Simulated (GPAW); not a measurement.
# Work function of 2H-HfCl2 monolayer at several levels

Aim: the work function of both faces of 2H-HfCl2 monolayer, and its spread over functionals and bases. Where a layer proves gapped, the work function hangs on where the smearing puts the Fermi level, and the band edges take its place.

Method: GPAW, PAW setups; layer in a repeated cell with vacuum, relaxation of atoms and in-plane cell, in the first sound run; inputs show where later runs differ, in GPAW 26.7.0.

Report form: the programs' logs are mostly left out.

## 1. The starting structure

The cell holds 3 atoms: 2 Cl and 1 Hf. Cell: a = 3.561 Å, b = 3.561 Å, c = 19.509 Å, α = 90.0°, β = 90.0°, γ = 120.0°. Vacuum lies along c.

## 2. Relaxing the atoms

The atoms are relaxed first, since the surface dipole, and with it the work function, follows the positions of the outer layers.

Input file run.py:

```python
import json
import numpy as np
from ase import Atoms
from ase.filters import FrechetCellFilter
from ase.optimize import BFGS
from gpaw import GPAW, PW

slab = Atoms(
    ['Cl', 'Hf', 'Cl'],
    positions=[
        [-0.00000, 2.05577, 8.00000],
        [0.00000, 0.00000, 9.75423],
        [-0.00000, 2.05577, 11.50845]],
    cell=[[3.5607, 0.0, 0.0], [-1.78035, 3.08366, 0.0], [0.0, 0.0, 19.5085]],
    pbc=[True, True, True])

slab.calc = GPAW(mode=PW(600), xc='PBE', kpts={'size': (9, 9, 1), 'gamma': True},
                 occupations={'name': 'fermi-dirac', 'width': 0.05}, nbands='160%',
                 convergence={'density': 1e-05}, maxiter=200,
                 symmetry={'tolerance': 1e-3}, txt='slab.txt')
result = {}
# The in-plane cell is free; stress needs a cell that repeats along all three vectors
path = []
opt = BFGS(FrechetCellFilter(slab, mask=[1, 1, 0, 0, 0, 1]), maxstep=0.2)
opt.attach(lambda: path.append((slab.get_potential_energy(), slab.positions.tolist(), slab.get_forces().tolist())))
result['relaxed'] = bool(opt.run(fmax=0.02, steps=45))
result['path'] = path
result['cell'] = slab.cell.tolist()
print('in-plane lattice', slab.cell.cellpar().round(4)[[0, 1, 5]])
energy = slab.get_potential_energy()
fermi = slab.calc.get_fermi_level()
v = slab.calc.get_electrostatic_potential().mean((0, 1)) - fermi
n = slab.calc.get_pseudo_density().mean((0, 1))
L = slab.cell[2, 2]
z = np.arange(len(v)) * L / len(v)
low, high = slab.positions[:, 2].min(), slab.positions[:, 2].max()
below, above = np.interp([low - 5.8, high + 5.8], z, v)
slopes = [np.interp(x, z, np.gradient(v, z)) for x in (low - 5.8, high + 5.8)]
eps = np.array([[slab.calc.get_eigenvalues(k, s) for k in range(len(slab.calc.get_ibz_k_points()))]
                for s in range(slab.calc.get_number_of_spins())]) - fermi
top, bottom = eps[eps < 0].max(), eps[eps > 0].min()
dipole = slab.get_dipole_moment()[2]
print(f'energy {energy:.4f} eV, Fermi level {fermi:.4f} eV, dipole {dipole:.5f} e A')
print(f'potential 5.8 A off the faces, from the Fermi level: lower {below:.4f} eV, upper {above:.4f} eV')
print(f'slope of the potential there: lower {slopes[0]:.5f}, upper {slopes[1]:.5f} eV/A')
print(f'nearest levels on the mesh: {top:.4f} and {bottom:.4f} eV')
print('magnetic moment', round(slab.get_magnetic_moment(), 3))
result.update(energy=energy, fermi=fermi, dipole=dipole, below=below, above=above, slopes=slopes, edges=[top, bottom],
              z=z.tolist(), v=v.tolist(), n=n.tolist(), positions=slab.positions.tolist(),
              forces=slab.get_forces(apply_constraint=False).tolist(), moments=slab.get_magnetic_moments().tolist())
json.dump(result, open('result.json', 'w'))
```

Started as:

```bash
$ OMP_NUM_THREADS=1 OPENBLAS_NUM_THREADS=1 python run.py
```

Elapsed: 2.4 min, on 1 thread of Intel Xeon Platinum 8488C (Sapphire Rapids), shared host; peak memory 0.3 GiB.

Numbers from this step:

| Item | Value |
| --- | --- |
| dipole along the normal | -5.80e-4 e·Å |
| levels nearest the Fermi level on the mesh | -0.4693, 0.5282 eV from the Fermi level |

Table of electrostatic potential energy of an electron (without an applied field's), less the Fermi level, planar mean by z:

```tsv
z (Å)	electrostatic potential energy of an electron (without an applied field's), less the Fermi level, planar mean (eV)
0.0	3.26
0.5	3.26
1.0	3.26
1.5	3.26
2.0	3.26
2.5	3.26
3.0	3.26
3.5	3.26
4.0	3.25
4.5	3.25
5.0	3.25
5.5	3.24
6.0	3.20
6.5	2.99
7.0	1.81
7.5	-4.37
8.0	-18.6
8.5	-8.07
9.0	-7.24
9.5	-18.4
10.0	-18.6
10.5	-7.36
11.0	-7.90
11.5	-18.7
12.0	-4.58
12.5	1.77
13.0	2.99
13.5	3.21
14.0	3.25
14.5	3.26
15.0	3.26
15.5	3.26
16.0	3.26
16.5	3.26
17.0	3.26
17.5	3.26
18.0	3.26
18.5	3.26
19.0	3.26
```

The pseudo valence density, planar mean oscillates, so the rows of the table below give means over windows of 0.5 Å about each position, cut where the curve ends. Its maxima inside the range that stand out by 2 % of the span (Å: e/Å³): 8.36: 0.524, 9.75: 1.11, 11.15: 0.524. Its minima: 8.88: 0.343, 10.63: 0.343.

The pseudo valence density, planar mean by z; means over each step:

```tsv
z (Å)	pseudo valence density, planar mean (e/Å³)
4.5	3.3e-5
5.0	1.4e-4
5.5	6.6e-4
6.0	0.00351
6.5	0.0198
7.0	0.107
7.5	0.356
8.0	0.480
8.5	0.464
9.0	0.397
9.5	0.845
10.0	0.853
10.5	0.401
11.0	0.461
11.5	0.481
12.0	0.361
12.5	0.110
13.0	0.0203
13.5	0.00358
14.0	6.9e-4
14.5	1.5e-4
15.0	3.4e-5
```

The relaxation lowered the energy of the cell by 0.316 eV (energies extrapolated to zero smearing; the optimiser's log prints free energies). The largest force left on a free atom is 0.013 eV/Å.

## 3. The slab's potential

With the geometry fixed, the planar mean of the potential gives the vacuum level on each side.

This step: GPAW, PAW setups; slab in vacuum (GPAW 26.7.0).

The cell differs from the one that the last finished run ended in (c 19.509 → 19.461 Å).

run.py, as its differences from that of step 2:

```diff
@@ -3,4 +3,2 @@
 from ase import Atoms
-from ase.filters import FrechetCellFilter
-from ase.optimize import BFGS
 from gpaw import GPAW, PW
@@ -10,21 +8,14 @@
     positions=[
-        [-0.00000, 2.05577, 8.00000],
-        [0.00000, 0.00000, 9.75423],
-        [-0.00000, 2.05577, 11.50845]],
-    cell=[[3.5607, 0.0, 0.0], [-1.78035, 3.08366, 0.0], [0.0, 0.0, 19.5085]],
-    pbc=[True, True, True])
+        [-0.00000, 1.93173, 8.00000],
+        [-0.00000, -0.00000, 9.73068],
+        [-0.00000, 1.93173, 11.46136]],
+    cell=[[3.34586, -0.0, 0.0], [-1.67293, 2.8976, 0.0], [0.0, 0.0, 19.4614]],
+    pbc=[True, True, False])
 
-slab.calc = GPAW(mode=PW(600), xc='PBE', kpts={'size': (9, 9, 1), 'gamma': True},
+slab.calc = GPAW(mode=PW(400), xc='PBE', kpts={'size': (9, 9, 1), 'gamma': True},
                  occupations={'name': 'fermi-dirac', 'width': 0.05}, nbands='160%',
                  convergence={'density': 1e-05}, maxiter=200,
+                 poissonsolver={'dipolelayer': 'xy'},
                  symmetry={'tolerance': 1e-3}, txt='slab.txt')
 result = {}
-# The in-plane cell is free; stress needs a cell that repeats along all three vectors
-path = []
-opt = BFGS(FrechetCellFilter(slab, mask=[1, 1, 0, 0, 0, 1]), maxstep=0.2)
-opt.attach(lambda: path.append((slab.get_potential_energy(), slab.positions.tolist(), slab.get_forces().tolist())))
-result['relaxed'] = bool(opt.run(fmax=0.02, steps=45))
-result['path'] = path
-result['cell'] = slab.cell.tolist()
-print('in-plane lattice', slab.cell.cellpar().round(4)[[0, 1, 5]])
 energy = slab.get_potential_energy()
```

Wall time 12 s (1 thread); peak memory 0.18 GiB.

Numbers from this step:

* dipole along the normal: -5.03e-4 e·Å
* levels nearest the Fermi level on the mesh: -0.4695, 0.5284 eV from the Fermi level
* upper work function: 3.261 eV
* lower work function: 3.253 eV
* upper ionisation energy: 3.731 eV

The electrostatic potential energy of an electron (without an applied field's), less the Fermi level, planar mean by z:

z (Å), electrostatic potential energy of an electron (without an applied field's), less the Fermi level, planar mean (eV) and a bar from the least value:
```
      0.0        3.3 ##############################
      0.5        3.3 ##############################
      1.0        3.3 ##############################
      1.5        3.3 ##############################
      2.0        3.3 ##############################
      2.5        3.3 ##############################
      3.0        3.3 ##############################
      3.5        3.3 ##############################
      4.0        3.3 ##############################
      4.5        3.3 ##############################
      5.0        3.2 ##############################
      5.5        3.2 ##############################
      6.0        3.2 ##############################
      6.5        3.0 ##############################
      7.0        1.7 ############################
      7.5       -5.0 ###################
      8.0      -18.8 
      8.5       -7.7 ###############
      9.0       -7.6 ###############
      9.5      -18.9 
     10.0      -18.0 #
     10.5       -7.0 ################
     11.0       -8.4 ##############
     11.5      -18.3 #
     12.0       -4.0 ####################
     12.5        1.9 ############################
     13.0        3.0 ##############################
     13.5        3.2 ##############################
     14.0        3.2 ##############################
     14.5        3.3 ##############################
     15.0        3.3 ##############################
     15.5        3.3 ##############################
     16.0        3.3 ##############################
     16.5        3.3 ##############################
     17.0        3.3 ##############################
     17.5        3.3 ##############################
     18.0        3.3 ##############################
     18.5        3.3 ##############################
     19.0        3.3 ##############################
```

The pseudo valence density, planar mean by z:

```tsv
z (Å)	pseudo valence density, planar mean (e/Å³)
0.00	2.1e-6
0.43	2.1e-6
1.08	-2.0e-6
1.51	-2.0e-6
2.16	2.1e-6
2.59	2.2e-6
3.03	2.7e-6
3.68	1.6e-6
4.11	8.5e-6
4.76	6.6e-5
5.19	2.4e-4
5.62	9.3e-4
6.27	0.00807
6.70	0.0363
7.35	0.284
7.78	0.480
8.22	0.519
8.87	0.343
9.30	0.606
9.95	0.929
10.38	0.398
11.03	0.498
11.46	0.463
11.89	0.428
12.54	0.0761
12.97	0.0170
13.62	0.00187
14.06	4.6e-4
14.49	1.2e-4
15.14	2.1e-5
15.57	7.6e-6
16.22	0
16.65	-1.5e-6
17.08	-1.8e-6
17.73	2.1e-6
18.16	2.1e-6
18.81	-2.0e-6
19.25	-2.0e-6
```

The layer is gapped, so the Fermi level lies somewhere inside the gap, set by smearing and numerics, and these work functions are no property of the material; the band edges below the vacuum level are. The potential is flat to 1.1e-5 eV/Å where it is read, so the vacuum is wide enough.

## 4. Self-consistent run: xc = "revPBE"

The same geometry under revPBE, to see how far the functional moves the levels against the vacuum.

run.py, as its differences from that of step 3:

```diff
@@ -14,3 +14,3 @@
 
-slab.calc = GPAW(mode=PW(400), xc='PBE', kpts={'size': (9, 9, 1), 'gamma': True},
+slab.calc = GPAW(mode=PW(400), xc='revPBE', kpts={'size': (9, 9, 1), 'gamma': True},
                  occupations={'name': 'fermi-dirac', 'width': 0.05}, nbands='160%',
```

Wall time 12 s (1 thread); peak memory 0.18 GiB.

Numbers from this step:

- levels nearest the Fermi level on the mesh: -0.4784, 0.5376 eV from the Fermi level
- upper work function: 3.155 eV
- lower work function: 3.146 eV
- upper ionisation energy: 3.633 eV

Electrostatic potential energy of an electron (without an applied field's), less the Fermi level, planar mean against z:

z (Å), electrostatic potential energy of an electron (without an applied field's), less the Fermi level, planar mean (eV) and a bar from the least value:
```
        0        3.2 ##############################
        1        3.1 ##############################
        2        3.1 ##############################
        3        3.1 ##############################
        4        3.1 ##############################
        5        3.1 ##############################
        6        3.1 ##############################
        7        1.6 ############################
        8      -18.8 
        9       -7.7 ###############
       10      -18.1 #
       11       -8.5 ##############
       12       -4.1 ####################
       13        2.9 ##############################
       14        3.1 ##############################
       15        3.2 ##############################
       16        3.2 ##############################
       17        3.2 ##############################
       18        3.2 ##############################
       19        3.2 ##############################
```

The pseudo valence density, planar mean by z:

```tsv
z (Å)	pseudo valence density, planar mean (e/Å³)
0.00	2.1e-6
0.65	-2.0e-6
1.30	2.1e-6
1.95	-1.9e-6
2.59	2.3e-6
3.24	0
3.89	8.2e-6
4.54	3.4e-5
5.41	4.7e-4
6.05	0.00381
6.70	0.0359
7.35	0.285
8.00	0.463
8.65	0.399
9.30	0.606
9.95	0.930
10.60	0.343
11.24	0.519
11.89	0.429
12.54	0.0759
13.19	0.00792
13.84	9.2e-4
14.70	6.9e-5
15.35	9.5e-6
16.00	4.1e-6
16.65	-1.5e-6
17.30	2.1e-6
17.95	-2.0e-6
18.60	2.0e-6
19.25	-2.0e-6
```

Force by atom:

```tsv
atom	x (eV/Å)	y (eV/Å)	z (eV/Å)	size
Cl1	0.000	0.000	-0.193	0.193
Hf2	0.000	0.000	0.000	0.000
Cl3	0.000	0.000	0.193	0.193
```

The highest filled level lies 0.478 eV under the Fermi level, so the ionisation energy from the upper face is 3.155 + 0.478 = 3.633 eV, against 3.731 eV in the base run.

## 5. Self-consistent run: xc = "vdW-DF2"

The same geometry under vdW-DF2, to see how far the functional moves the levels against the vacuum (the van der Waals functionals take revPBE setups).

run.py, as its differences from that of step 4:

```diff
@@ -14,3 +14,3 @@
 
-slab.calc = GPAW(mode=PW(400), xc='revPBE', kpts={'size': (9, 9, 1), 'gamma': True},
+slab.calc = GPAW(mode=PW(400), xc='vdW-DF2', kpts={'size': (9, 9, 1), 'gamma': True},
                  occupations={'name': 'fermi-dirac', 'width': 0.05}, nbands='160%',
```

It took 22 s on 1 thread; peak memory 0.3 GiB.

Numbers from this step:

- levels nearest the Fermi level on the mesh: -0.2876, 0.2568 eV from the Fermi level
- upper work function: 3.911 eV
- lower work function: 3.902 eV
- upper ionisation energy: 4.198 eV

Table of electrostatic potential energy of an electron (without an applied field's), less the Fermi level, planar mean by z:

z (Å), electrostatic potential energy of an electron (without an applied field's), less the Fermi level, planar mean (eV) and a bar from the least value:
```
        0        3.9 ##############################
        1        3.9 ##############################
        2        3.9 ##############################
        3        3.9 ##############################
        4        3.9 ##############################
        5        3.9 ##############################
        6        3.8 ##############################
        7        2.2 ############################
        8      -18.4 
        9       -7.6 ###############
       10      -18.1 #
       11       -8.2 ##############
       12       -3.6 ####################
       13        3.6 ##############################
       14        3.9 ##############################
       15        3.9 ##############################
       16        3.9 ##############################
       17        3.9 ##############################
       18        3.9 ##############################
       19        3.9 ##############################
```

The highest filled level lies 0.288 eV under the Fermi level, so the ionisation energy from the upper face is 3.911 + 0.288 = 4.198 eV, against 3.731 eV in the base run.

## 6. Self-consistent run: xc = "LDA"

The same geometry under LDA, to see how far the functional moves the levels against the vacuum.

run.py, as its differences from that of step 5:

```diff
@@ -14,3 +14,3 @@
 
-slab.calc = GPAW(mode=PW(400), xc='vdW-DF2', kpts={'size': (9, 9, 1), 'gamma': True},
+slab.calc = GPAW(mode=PW(400), xc='LDA', kpts={'size': (9, 9, 1), 'gamma': True},
                  occupations={'name': 'fermi-dirac', 'width': 0.05}, nbands='160%',
```

Wall time 11 s (1 thread); peak memory 0.17 GiB.

Numbers from this step:

| Item | Value |
| --- | --- |
| levels nearest the Fermi level on the mesh | -0.4415, 0.5002 eV from the Fermi level |
| upper work function | 3.529 eV |
| lower work function | 3.521 eV |
| upper ionisation energy | 3.971 eV |

The highest filled level lies 0.442 eV under the Fermi level, so the ionisation energy from the upper face is 3.529 + 0.442 = 3.971 eV, against 3.731 eV in the base run.

## 7. Self-consistent run: xc = "RPBE"

The same geometry under RPBE, to see how far the functional moves the levels against the vacuum.

run.py, as its differences from that of step 6:

```diff
@@ -14,3 +14,3 @@
 
-slab.calc = GPAW(mode=PW(400), xc='LDA', kpts={'size': (9, 9, 1), 'gamma': True},
+slab.calc = GPAW(mode=PW(400), xc='RPBE', kpts={'size': (9, 9, 1), 'gamma': True},
                  occupations={'name': 'fermi-dirac', 'width': 0.05}, nbands='160%',
```

It took 12 s on 1 thread; peak memory 0.18 GiB.

This step gave:

```
levels nearest the Fermi level on the mesh : -0.4770, 0.5359 eV from the Fermi level
upper work function                        : 3.166 eV
lower work function                        : 3.158 eV
upper ionisation energy                    : 3.643 eV
```

Electrostatic potential energy of an electron (without an applied field's), less the Fermi level, planar mean against z:

z (Å), electrostatic potential energy of an electron (without an applied field's), less the Fermi level, planar mean (eV) and a bar from the least value:
```
      0.0        3.2 ##############################
      0.5        3.2 ##############################
      1.0        3.2 ##############################
      1.5        3.2 ##############################
      2.0        3.2 ##############################
      2.5        3.2 ##############################
      3.0        3.2 ##############################
      3.5        3.2 ##############################
      4.0        3.2 ##############################
      4.5        3.2 ##############################
      5.0        3.2 ##############################
      5.5        3.1 ##############################
      6.0        3.1 ##############################
      6.5        2.9 ##############################
      7.0        1.6 ############################
      7.5       -5.1 ###################
      8.0      -18.9 
      8.5       -7.8 ###############
      9.0       -7.7 ###############
      9.5      -19.0 
     10.0      -18.1 #
     10.5       -7.1 ################
     11.0       -8.5 ##############
     11.5      -18.4 #
     12.0       -4.1 ####################
     12.5        1.8 ############################
     13.0        2.9 ##############################
     13.5        3.1 ##############################
     14.0        3.2 ##############################
     14.5        3.2 ##############################
     15.0        3.2 ##############################
     15.5        3.2 ##############################
     16.0        3.2 ##############################
     16.5        3.2 ##############################
     17.0        3.2 ##############################
     17.5        3.2 ##############################
     18.0        3.2 ##############################
     18.5        3.2 ##############################
     19.0        3.2 ##############################
```

The highest filled level lies 0.477 eV under the Fermi level, so the ionisation energy from the upper face is 3.166 + 0.477 = 3.643 eV, against 3.731 eV in the base run.

(Continued in part 2 of 2.)

[Logs are printed without paths, hosts, clocks, repeated set-up lines and the standing remarks that a program may print on its own settings, such as how far it seeks lower states.]

[Hosts, paths, dates, database ids (printed as entryN), source tags and the programs' standing remarks are cut or masked in the printed files.]
